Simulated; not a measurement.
Spin states of Si(Me)(OMe)3, started from a rough parent molecule geometry. Each multiplicity (1, 3) was relaxed separately from this start (or a copy with other small noise):

```xyz
20

C     -2.3802    -1.2546    -0.5139
O     -1.5016    -0.1956    -0.6354
Si     0.0319    -0.0221    -0.0532
C      0.0104     0.0028     1.8644
O      0.6065     1.3712    -0.7228
C      0.0699     2.6615    -0.6226
O      0.8640    -1.1963    -0.6469
C      2.2921    -1.4063    -0.5292
H     -1.8870    -2.1709    -0.9558
H     -2.6140    -1.4557     0.5069
H     -3.2854    -1.0558    -1.0988
H     -0.6763     0.8281     2.2073
H      1.0190     0.2530     2.2513
H     -0.3384    -0.9407     2.2609
H     -0.9013     2.6838    -1.0086
H      0.7724     3.3144    -1.1989
H      0.0268     3.0221     0.4132
H      2.7983    -0.5790    -0.9842
H      2.5247    -2.3294    -1.0518
H      2.5682    -1.5304     0.5181
```

Charge 0. Energies are electronic, without zero-point terms. Runs at multiplicity 5 are not shown (unconverged, doubtful or too high), so this orders the listed states alone. The multiplicity alone is fixed; the spatial state is the one that the search reached.

Results with PBE0/def2-SVP (unrestricted):

```tsv
state	ΔE (kcal/mol)	<S²>	point group	bonding	Hessian
singlet	0.0	0.00	C1	same bonds, tetrahedral	minimum
triplet	97.0	2.01	C1	complex of C3H9O3Si + CH3 (closest contact H···H 2.9 Å)	very flat minimum (lowest mode 17 cm⁻¹; its symmetry is not resolved)
```

- singlet: distances Si3–O2 1.651 Å, Si3–C4 1.854 Å, Si3–O5 1.651 Å, Si3–O7 1.663 Å; angles at Si3 105, 107, 107, 112, 112, 114°.
- triplet: distances Si3–O2 1.656 Å, Si3–O5 1.657 Å, Si3–O7 1.657 Å; angles at Si3 107, 108, 108°.

triplet: Which piece holds the spin is not read from the run.
triplet: Distances between the pieces and their soft modes are only loosely converged.
